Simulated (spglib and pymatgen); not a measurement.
# ZrNb2Pd9 in I4/mmm

Space group I4/mmm (No. 139); a = 3.9709 Å, b = 3.9709 Å, c = 24.3901 Å, α = 90.00°, β = 90.00°, γ = 90.00°

```json
[
 {"atom": "Zr", "site": "2a", "symmetry": "4/mmm", "x": "0.0000", "y": "0.0000", "z": "0.0000"},
 {"atom": "Nb", "site": "4e", "symmetry": "4mm", "x": "0.0000", "y": "0.0000", "z": "0.3331"},
 {"atom": "Pd", "site": "8g", "symmetry": "2mm.", "x": "0.0000", "y": "0.5000", "z": "0.0861"},
 {"atom": "Pd", "site": "4d", "symmetry": "-4m2", "x": "0.0000", "y": "0.5000", "z": "0.2500"},
 {"atom": "Pd", "site": "2b", "symmetry": "4/mmm", "x": "0.0000", "y": "0.0000", "z": "0.5000"},
 {"atom": "Pd", "site": "4e", "symmetry": "4mm", "x": "0.0000", "y": "0.0000", "z": "0.1682"}
]
```

Q: Decompose the zone-centre vibrations into irreducible representations and say which are IR or Raman active.

A: Point group 4/mmm, 12 atoms in the primitive cell, 36 modes. Γ = 3A1g + 2B1g + 5Eg + 6A2u + B2u + 7Eu. Acoustic: A2u + Eu. IR active: 5A2u + 6Eu. Raman active: 3A1g + 2B1g + 5Eg. Silent: B2u. (Labels as in phonopy's character tables, standard setting.)

Q: Can this crystal be polar, piezoelectric or chiral, and how many independent tensor components has it?

A: 
| Quantity | Result |
|---|---|
| Point group | 4/mmm |
| Centre of inversion | yes |
| Chiral (Sohncke) group | no |
| Spontaneous polarisation | forbidden |
| Dielectric tensor | 2 independent; non-zero ε11, ε22, ε33 |
| Piezoelectric tensor | all zero |
| Elastic tensor | 6 independent; non-zero C11, C12, C13, C22, C23, C33, C44, C55, C66 |

(Cartesian frame: a along x, b in the xy plane; Voigt indices.)

Coordinates from mp-1215244 of the Materials Project (computed, not measured). Analysis: spglib and pymatgen, 0.01 Å.
